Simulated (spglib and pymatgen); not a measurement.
An unreduced description of a crystal follows.

```xyz
20
Lattice="-4.5338 5.6853 5.5505 0.0000 11.3705 0.0000 -4.5338 -5.6853 0.0000" Properties=species:S:1:pos:R:3 pbc="T T T"
Fe    -3.5995     2.9140     0.6071
Fe    -3.5995     7.2723     3.3824
O     -5.0123     2.1185     1.5730
O     -2.1867     2.1185     1.5730
O     -6.6823     5.2561     4.4751
O     -5.0123     8.0678     4.3482
O     -5.0505    10.9414     4.4751
O     -2.1485    10.6155     1.6998
O     -5.0505    -0.7551     1.6998
O     -3.5995     4.6362     1.4089
O     -3.5995     7.5537     1.5226
O     -3.5995    14.0031     4.2979
O     -6.7205     2.3825     4.3482
O     -3.5995     5.5501     4.1842
Sm    -1.8517     6.2965     0.4329
Sm    -3.5995    -1.7678     0.1834
Sm    -6.3855     9.5751     3.2081
Sm    -3.5995    11.9541     2.9586
Sm    -5.3473     3.8898     3.2081
Sm    -0.8135     0.6112     0.4329
```

**Question.** Determine the space group and list the independent atoms.

**Answer.** Orthorhombic, point group mm2, Pearson symbol oS40; the primitive cell holds 20 atoms. Sites, in one of the equivalent choices of origin:

Space group Cmc2₁ (No. 36); a = 9.0676 Å, b = 11.3705 Å, c = 5.5505 Å, α = β = γ = 90.00°

```
atom  site  symmetry       x       y       z
----  ----  --------  ------  ------  ------
Sm      8b         1  0.3073  0.1058  0.4573
Sm      4a       m..  0.0000  0.1034  0.0023
Fe      4a       m..  0.0000  0.3083  0.4259
O       8b         1  0.1600  0.0143  0.7291
O       8b         1  0.1558  0.2384  0.2519
O       4a       m..  0.0000  0.4598  0.2815
O       4a       m..  0.0000  0.7164  0.2610
```

Coordinates from mp-1105484 of the Materials Project (computed, not measured). (spglib and pymatgen; tolerance 0.01 Å.)
